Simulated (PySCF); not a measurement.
Gas-phase reaction: 3 C4H8 (isobutene) → 2 C4H10 (isobutane) + 4 CH

Method: PySCF energies plus ideal-gas RRHO corrections (1 bar). 'Table' is the NASA 1993 thermochemical table (part measured, part estimated). † marks an energy on the PBE0/def2-TZVP geometry and frequencies. Open shells (unrestricted): CH (multiplicity 2); the rest are closed-shell singlets. Spin-orbit splitting is ignored; it lowers the true energy and changes the entropy of CH. The table's entry may be an old estimate for CH (not checked at source). Warning, spin contamination: CH (ωB97M-V/def2-TZVP†, ωB97X-V/def2-TZVP†).

ωB97M-V/def2-TZVP† gives ΔH°(298 K) = 2166.9 kJ.

### Question
What does ωB97X-V/def2-TZVP† give, and where does the table lie?

### Answer
ωB97X-V/def2-TZVP†: 2154.1 kJ. Table: 2170.7 kJ.
